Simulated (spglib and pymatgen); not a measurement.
The cell below is in an arbitrary setting: basis, origin, orientation and order of atoms are not standard.

```
CELL_PARAMETERS angstrom
    -11.06342     2.23246     1.55269
     -1.06464     0.46223    -8.25050
      9.80788    -6.04937    -5.01092
ATOMIC_POSITIONS crystal
  Ge 0.28158 0.71774 0.11124
  Ge 0.08146 0.21774 0.71386
  Ge 0.38420 0.71774 0.71386
  Ge 0.97884 0.21774 0.11124
  Na 0.68152 0.96774 0.91255
  Na 0.18152 0.46774 0.41255
  Na 0.68152 0.96774 0.41255
  Na 0.18152 0.46774 0.91255
  O  0.71657 0.21774 0.99380
  O  0.10605 0.42699 0.66068
  O  0.67175 0.50849 0.07918
  O  0.10979 0.00849 0.16442
  O  0.30897 0.71774 0.99380
  O  0.52455 0.00849 0.07918
  O  0.05407 0.21774 0.83130
  O  0.64647 0.71774 0.83130
  O  0.04257 0.71774 0.38597
  O  0.76731 0.21774 0.38597
  O  0.83849 0.92699 0.74592
  O  0.25699 0.50849 0.16442
  O  0.59573 0.71774 0.43913
  O  0.69129 0.42699 0.74592
  O  0.25325 0.92699 0.66068
  O  0.32047 0.21774 0.43913
  Tm 0.66082 0.71774 0.66872
  Tm 0.71456 0.21774 0.66872
  Tm 0.64848 0.71774 0.15638
  Tm 0.70222 0.21774 0.15638
```

Determine the space group and list the independent atoms.

Orthorhombic, point group mmm, Pearson symbol oP28; the primitive cell holds 28 atoms. Sites, in one of the equivalent choices of origin:

Space group Pnma (No. 62); a = 11.393 Å, b = 6.428 Å, c = 5.301 Å, α = β = γ = 90.00°

| atom | site | symmetry | x | y | z |
|---|---|---|---|---|---|
| Na | 4b | -1 | 0.0000 | 0.0000 | 0.5000 |
| Tm | 4c | .m. | 0.2769 | 0.2500 | 0.4938 |
| Ge | 4c | .m. | 0.0986 | 0.2500 | 0.0513 |
| O | 4c | .m. | 0.4538 | 0.2500 | 0.3313 |
| O | 8d | 1 | 0.1764 | 0.0407 | 0.2074 |
| O | 4c | .m. | 0.1124 | 0.2500 | 0.7234 |

Structure: Materials Project mp-18629, relaxed with DFT. Worked out with spglib and pymatgen to 0.01 Å.
